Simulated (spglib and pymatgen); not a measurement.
Space group R-3m, hexagonal axes (No. 166); a = b = 4.2015 Å, c = 21.7027 Å, α = β = 90.00°, γ = 120.00°

```tsv
atom	site	symmetry	x	y	z
K	3b	-3m	0.0000	0.0000	0.5000
Eu	3a	-3m	0.0000	0.0000	0.0000
S	6c	3m	0.0000	0.0000	0.2650
```

Task: Describe the stacking of atomic layers parallel to (100) and the surface mesh of an ideal cut.

Result: Surface mesh 4.202 Å × 21.703 Å, angle 90.0°, area 91.18 Å². The stacking repeats (up to a lateral shift) every 1.213 Å. Layers (atoms within 0.1 Å grouped), per mesh:

| layer | height (Å) | atoms | gap to next (Å) |
|---|---|---|---|
| 1 | 0.00 | K Eu S2 | 1.21 |

Structure: Materials Project mp-1018137, relaxed with DFT. (spglib and pymatgen; tolerance 0.01 Å.)
